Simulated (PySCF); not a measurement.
Gas-phase reaction: 2 CH₂Cl + C₂H₆ ⇌ 2 Cl + C₄H₁₀ (isobutane)

Method: PySCF energies plus ideal-gas RRHO corrections (1 bar). † marks an energy on the PBE0/def2-TZVP geometry and frequencies; other levels use their own. CCSD(T) freezes the core. 6-31G* has spherical d functions here. Open shells (unrestricted): CH₂Cl (multiplicity 2), Cl (multiplicity 2); the rest are closed-shell singlets. Spin-orbit splitting is ignored; it lowers the true energy and changes the entropy of Cl. CH₂Cl: computed as isolated molecules; such fragments, hydroxides, amides, oligomers or adducts are transient or little studied in the gas. CCSD(T) isn't extrapolated to the basis-set limit. Warning, point group unlike the PBE0 one: CH₂Cl (HF/6-31G*).

```tsv
level	ΔH°(298 K), kJ
CCSD(T)/def2-SVP†	-99
HF/6-31G*	-91
HF/def2-TZVP†	-66
PBE/def2-SVP	___
ωB97X-V/def2-TZVP†	___
```

**Question.** What belongs in the gaps?

**Answer.** 
- PBE/def2-SVP, ΔH°(298 K), kJ: -13
- ωB97X-V/def2-TZVP†, ΔH°(298 K), kJ: -28
